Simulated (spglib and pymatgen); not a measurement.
Total pair distribution g(r) of the ideal crystal, all pairs weighted alike, broadened by a Gaussian of σ = 0.08 Å:

(r (Å), g(r)): (2.0, 0.00); (2.1, 0.05); (2.2, 1.01); (2.3, 4.33); (2.4, 4.67); (2.5, 1.43); (2.6, 0.13); (2.7, 0.00); (2.8, 0.00); (2.9, 0.00); (3.0, 0.00); (3.1, 0.00); (3.2, 0.00); (3.3, 0.00); (3.4, 0.00); (3.5, 0.00); (3.6, 0.11); (3.7, 1.32); (3.8, 4.92); (3.9, 5.37); (4.0, 2.03); (4.1, 0.33); (4.2, 0.02); (4.3, 0.15); (4.4, 1.23); (4.5, 3.03); (4.6, 2.23); (4.7, 0.46); (4.8, 0.02); (4.9, 0.00); (5.0, 0.00); (5.1, 0.00); (5.2, 0.02); (5.3, 0.37); (5.4, 1.82); (5.5, 2.68); (5.6, 1.31); (5.7, 0.26); (5.8, 0.48); (5.9, 1.62); (6.0, 1.53)

### Question
To which candidate does the pair distribution belong?
A) ZnCd3S4, P-43m (No. 215), a = b = c = 5.7595 Å, α = β = γ = 90.00°
B) Zn5Se4S, R3m, hexagonal axes (No. 160), a = b = 4.0343 Å, c = 49.3363 Å, α = β = 90.00°, γ = 120.00°
C) MgZn3S4, Pm (No. 6), a = 6.3123 Å, b = 3.8545 Å, c = 6.6932 Å, α = γ = 90.00°, β = 90.05°
D) MgZn3O4, Cm (No. 8), a = 11.7957 Å, b = 3.2544 Å, c = 5.6155 Å, α = γ = 90.00°, β = 118.40°

### Answer
C, MgZn3S4, Pm (No. 6), a = 6.3123 Å, b = 3.8545 Å, c = 6.6932 Å, α = γ = 90.00°, β = 90.05°

Other candidates: MgZn3O4, DFT-relaxed, Materials Project mp-1221958; ZnCd3S4, DFT-relaxed, Materials Project mp-1078780; Zn5Se4S, DFT-relaxed, Materials Project mp-1215566.

Coordinates from mp-1221971 of the Materials Project (computed, not measured). Worked out with spglib and pymatgen to 0.01 Å.
